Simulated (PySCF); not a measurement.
Zr(OH)4 (H4O4Zr), SMILES [OH][Zr]([OH])([OH])[OH], multiplicity 1.

Geometry optimised at r2SCAN-D4/def2-SVP. The multiplicity is an assumed one; no other spin state was optimised. The isomer is the one that the SMILES or the coordinates give; other isomers of the formula were not compared. The def2 effective core potentials stand for the cores of Zr; spin–orbit coupling is left out. The values are those of a single conformer.

The numbers are results of PySCF with r2SCAN-D4/def2-SVP, not measurements.

Frequencies are harmonic and unscaled.

Modes within 1.5 cm⁻¹ of each other (mostly degenerate sets) share a row, with their intensities summed.

```tsv
mode	ν (cm⁻¹)	IR (km/mol)	Raman (Å⁴/amu)	depolarisation	moving atoms (share of kinetic energy)
1–3	160	0.0	0.0	–	H 88 %, O 12 %
4–6	170	125.9	7.8	0.75	H 42 %, O 42 %, Zr 16 %
7–8	174	0.0	6.9	0.75	O 91 %, H 9 %
9–10	248	0.0	20.4	0.75	H 91 %, O 9 %
11–13	280	1266.1	3.8	0.75	H 57 %, O 39 %
14	713	0.0	21.3	0.00	O 94 %
15–17	715	680.3	0.4	0.75	O 73 %, Zr 23 %
18–20	3996	971.9	388.1	0.75	H 94 %
21	4002	0.0	337.8	0.00	H 94 %
```
